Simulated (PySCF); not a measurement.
Precursor series Mo Cl-CH3. All species are isolated molecules in the gas phase. One relaxed conformer stands for each flexible species; it need not be the lowest.

The dipole moment from two functionals at the same geometries (PBE-D3(BJ)/def2-SVP), both in PySCF: PBE-D3(BJ)/def2-TZVP and TPSSh-D3(BJ)/def2-TZVP. 

```tsv
species	TPSSh-D3(BJ)/def2-TZVP (D)
0 of 6 Cl replaced by CH3 ([Mo(Cl)6])	0.00
1 of 6 Cl replaced by CH3 ([Mo(Cl)5(CH3)])	2.02
3 of 6 Cl replaced by CH3	2.80
4 of 6 Cl replaced by CH3	1.17
5 of 6 Cl replaced by CH3 ([Mo(Cl)(CH3)5])	1.78
6 of 6 Cl replaced by CH3 ([Mo(CH3)6])	1.40
```

Problem. What does PBE-D3(BJ)/def2-TZVP give for each?

Solution. 
- 0 of 6 Cl replaced by CH3 ([Mo(Cl)6]): 0.00
- 1 of 6 Cl replaced by CH3 ([Mo(Cl)5(CH3)]): 1.79
- 3 of 6 Cl replaced by CH3: 2.51
- 4 of 6 Cl replaced by CH3: 1.04
- 5 of 6 Cl replaced by CH3 ([Mo(Cl)(CH3)5]): 1.66
- 6 of 6 Cl replaced by CH3 ([Mo(CH3)6]): 1.49
Over these rows, drawn at random from the members with no instability flagged (it was tested for open shells, ions and some series alone), PBE minus TPSSh-D3(BJ): mean -0.11 D, from -0.29 D to +0.09 D.
